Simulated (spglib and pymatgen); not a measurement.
```cif
data_Br4Mo4O16Yb4
_chemical_formula_sum 'Yb4 Mo4 Br4 O16'
_space_group_name_H-M_alt 'P-1'
_space_group_IT_number 2
_space_group_name_Hall '-P 1'
_cell_length_a 6.75861
_cell_length_b 7.05571
_cell_length_c 11.92175
_cell_angle_alpha 74.431
_cell_angle_beta 76.433
_cell_angle_gamma 88.659
loop_
_space_group_symop_operation_xyz
  'x, y, z'
  '-x, -y, -z'
loop_
_atom_site_label
_atom_site_type_symbol
_atom_site_symmetry_multiplicity
_atom_site_Wyckoff_symbol
_atom_site_fract_x
_atom_site_fract_y
_atom_site_fract_z
_atom_site_occupancy
Yb1 Yb 2 i 0.09680 0.13430 0.24100 1
Yb2 Yb 2 i 0.34120 0.63190 0.25670 1
Mo1 Mo 2 i 0.57710 0.18630 0.12880 1
Mo2 Mo 2 i 0.14580 0.41840 0.62240 1
Br1 Br 2 i 0.66640 0.03440 0.49960 1
Br2 Br 2 i 0.22510 0.29260 0.97720 1
O1 O 2 i 0.38470 0.72270 0.03430 1
O2 O 2 i 0.81270 0.14620 0.17130 1
O3 O 2 i 0.41740 0.34020 0.20720 1
O4 O 2 i 0.58780 0.03090 0.81350 1
O5 O 2 i 0.37020 0.36740 0.67490 1
O6 O 2 i 0.00600 0.59960 0.68930 1
O7 O 2 i 0.21770 0.49630 0.46290 1
O8 O 2 i 0.02600 0.80240 0.31990 1
```

Question: How many optical modes are there at Γ, of which symmetry, and which show in IR and Raman spectra?

Answer: Point group -1, 28 atoms in the primitive cell, 84 modes. Γ = 42Ag + 42Au. Acoustic: 3Au. IR active: 39Au. Raman active: 42Ag. Silent: none. (Labels as in phonopy's character tables, standard setting.)

The structure is the DFT-relaxed one (GGA, GGA+U or r2SCAN) of Materials Project entry mp-1194124. Analysis: spglib and pymatgen, 0.01 Å.
